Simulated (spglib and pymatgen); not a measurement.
# TmMgAu in P-62m

Space group P-62m (No. 189); a = b = 7.4808 Å, c = 4.0348 Å, α = β = 90.00°, γ = 120.00°

| atom | site | symmetry | x | y | z |
|---|---|---|---|---|---|
| Tm | 3f | m2m | 0.0000 | 0.5891 | 0.0000 |
| Mg | 3g | m2m | 0.7514 | 0.7514 | 0.5000 |
| Au | 2d | -6.. | 0.3333 | 0.6667 | 0.5000 |
| Au | 1a | -62m | 0.0000 | 0.0000 | 0.0000 |

How many optical modes are there at Γ, of which symmetry, and which show in IR and Raman spectra?

Point group -6m2, 9 atoms in the primitive cell, 27 modes. Γ = 2A1' + 2A2' + 7E' + A1'' + 4A2'' + 2E''. Acoustic: E' + A2''. IR active: 6E' + 3A2''. Raman active: 2A1' + 6E' + 2E''. Silent: 2A2' + A1''. (Labels as in phonopy's character tables, standard setting.)

The structure is the DFT-relaxed one (GGA, GGA+U or r2SCAN) of Materials Project entry mp-1206259. Analysis: spglib and pymatgen, 0.01 Å.
